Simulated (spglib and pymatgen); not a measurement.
**YCoGe$_{2}$ in Cmcm**

Space group Cmcm (No. 63); a = 4.1346 Å, b = 16.4474 Å, c = 4.1171 Å, α = β = γ = 90.00°

```tsv
atom	site	symmetry	x	y	z
Y	4c	m2m	0.0000	0.1098	0.7500
Co	4c	m2m	0.0000	0.6813	0.2500
Ge	4c	m2m	0.0000	0.5451	0.2500
Ge	4c	m2m	0.0000	0.2504	0.2500
```

### Question
List all atoms of the conventional cell.

### Answer
16 atoms, in fractional coordinates:

| atom | x | y | z |
|---|---|---|---|
| Y | 0.0000 | 0.1098 | 0.7500 |
| Y | 0.0000 | 0.8902 | 0.2500 |
| Y | 0.5000 | 0.3902 | 0.2500 |
| Y | 0.5000 | 0.6098 | 0.7500 |
| Co | 0.0000 | 0.3187 | 0.7500 |
| Co | 0.0000 | 0.6813 | 0.2500 |
| Co | 0.5000 | 0.1813 | 0.2500 |
| Co | 0.5000 | 0.8187 | 0.7500 |
| Ge | 0.0000 | 0.4549 | 0.7500 |
| Ge | 0.0000 | 0.5451 | 0.2500 |
| Ge | 0.5000 | 0.0451 | 0.2500 |
| Ge | 0.5000 | 0.9549 | 0.7500 |
| Ge | 0.0000 | 0.2504 | 0.2500 |
| Ge | 0.0000 | 0.7496 | 0.7500 |
| Ge | 0.5000 | 0.2496 | 0.7500 |
| Ge | 0.5000 | 0.7504 | 0.2500 |

Structure: Materials Project mp-1078645, relaxed with DFT. Worked out with spglib and pymatgen to 0.01 Å.
